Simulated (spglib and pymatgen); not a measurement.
**Sr3CaIrO6 structure problem**

Space group R-3c, hexagonal axes (No. 167); a = 9.8322 Å, b = 9.8322 Å, c = 11.5795 Å, α = 90.00°, β = 90.00°, γ = 120.00°

| atom | site | symmetry | x | y | z |
|---|---|---|---|---|---|
| Sr | 18e | .2 | 0.3637 | 0.3637 | 0.7500 |
| Ca | 6a | 32 | 0.0000 | 0.0000 | 0.2500 |
| Ir | 6b | -3. | 0.0000 | 0.0000 | 0.0000 |
| O | 36f | 1 | 0.1802 | 0.0241 | 0.1056 |

**Question.** With the formal charges Sr +2, Ca +2, Ir +4, O -2, give the electrostatic site potentials and the Ewald energy per formula unit.

**Answer.** Ewald energy -292.22 eV per Sr3CaIrO6 (-28195 kJ/mol). Potentials: Sr (18e) -20.07 V, Ca (6a) -20.46 V, Ir (6b) -40.69 V, O (36f) 21.70 V (zero of potential: the cell average). This is the point-charge term alone, without repulsion, polarisation or covalency.

Structure: Materials Project mp-559635, relaxed with DFT. By spglib and pymatgen, symprec 0.01 Å.
